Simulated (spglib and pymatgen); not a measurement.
# ErS$_{2}$: a form to analyse

Space group P2₁/c (No. 14); a = 7.809 Å, b = 3.858 Å, c = 7.790 Å, α = 90.00°, β = 90.24°, γ = 90.00°

```
atom  site  symmetry       x       y       z
----  ----  --------  ------  ------  ------
Er      4e         1  0.2753  0.2105  0.1291
S       4e         1  0.6309  0.2377  0.1259
S       4e         1  0.0041  0.6611  0.1114
```

### Question
Compute the powder pattern for Cu Kα radiation (λ = 1.54184 Å).

### Answer
Simulated powder pattern, Cu Kα, λ = 1.54184 Å (kinematic, ideal powder, no thermal factors, no anomalous dispersion; the 30 strongest lines at most, above 1 %, up to 2θ = 90°):

```csv
2θ (°),d (Å),I/Imax (%),hkl
22.78,3.904,59,(200)
25.51,3.492,62,(-1 0 2)
25.60,3.480,50,(102)
25.76,3.459,100,(110)
28.25,3.159,10,(111)
32.67,2.741,87,(012)
34.45,2.603,25,(300)
34.65,2.589,12,(-1 1 2)
34.72,2.584,18,(112)
40.14,2.247,61,(-2 1 2)
40.26,2.240,58,(212)
41.65,2.168,22,(-3 0 2)
41.82,2.160,22,(302)
41.87,2.158,44,(310)
46.52,1.952,11,(400)
46.64,1.948,30,(004)
47.12,1.929,21,(020)
52.41,1.746,7.8,(-2 0 4)
52.95,1.729,13,(220)
53.99,1.698,13,(-1 1 4)+(411)
54.08,1.696,15,(114)
54.34,1.688,12,(-1 2 2)
54.38,1.687,11,(122)
64.32,1.448,15,(-3 1 4)
64.35,1.448,8.1,(510)
64.58,1.443,9.6,(314)
64.68,1.441,9.8,(-3 2 2)
64.80,1.439,9.4,(322)
68.46,1.370,13,(024)
77.58,1.231,7.9,(016)+(206)
```

Structure: Materials Project mp-1101873, relaxed with DFT. Worked out with spglib and pymatgen to 0.01 Å.
